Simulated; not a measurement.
Cs3SrPb2Br9 (perovskite [001] superlattice) (P4/mmm), computed twice by G0W0.

The structure was built from a prototype and need not be the compound's stable phase.

```xyz
15
Lattice="5.8867 0.0000 0.0000 0.0000 5.8867 0.0000 0.0000 0.0000 17.6448" Properties=species:S:1:pos:R:3 pbc="T T T"
Cs    0.0000    0.0000    1.4853
Br    2.9434    2.9434    1.4697
Pb    2.9434    2.9434    4.4098
Br    2.9434    0.0000    4.4073
Br    0.0000    2.9434    4.4073
Cs    0.0000    0.0000    7.3420
Br    2.9434    2.9434    7.3420
Pb    2.9434    2.9434   10.2742
Br    2.9434    0.0000   10.2767
Br    0.0000    2.9434   10.2767
Cs    0.0000    0.0000   13.1987
Br    2.9434    2.9434   13.2143
Sr    2.9434    2.9434   16.1644
Br    2.9434    0.0000   16.1644
Br    0.0000    2.9434   16.1644
```

The structure was relaxed with PBEsol. The runs that relaxed it are not among those shown. Spin-orbit coupling is left out unless a run names it. PAW set soft_2, made with PBE.

The first (start PBEsol, 2×2×2 mesh, 1068 empty bands, screening to 84 eV; 4 threads of Arm Neoverse V2, shared host) gave, on its mesh: starting gap 1.76 eV, G0W0 gap 2.90 eV, RPA ε∞ (mean) 6.44, 18 min.

Q: The second changes empty bands from 1068 to 275 and screening cutoff (eV) from 84.0 to 34. What does it give?

It gave: starting gap 1.76 eV, G0W0 gap 2.68 eV, RPA ε∞ (mean) 6.62, 99 s. The G0W0 gap moves by −0.21 eV, +0.00 eV from the start and −0.21 eV from the correction. Σc changes by +0.57 eV at the valence top and +0.36 eV at the conduction bottom, and Σx − Vxc between them by +0.00 eV.

Limits: not at the basis limit; no spin-orbit coupling; coarse k mesh.

[Paths, hosts, dates, memory and timing lines, banners, echoed tables and standing remarks are left out of the program output.]

[Logs are printed without paths, hosts, clocks, repeated set-up lines and the standing remarks that a program may print on its own settings, such as how far it seeks lower states.]

[Runs of the session that timed out or met a known fault of the program may be left out.]

[Cells called generated may have been cut or substituted from an entry of the Crystallography Open Database or the Materials Project.]

[Hosts, paths, dates, database ids (printed as entryN), source tags and the programs' standing remarks are cut or masked in the printed files.]
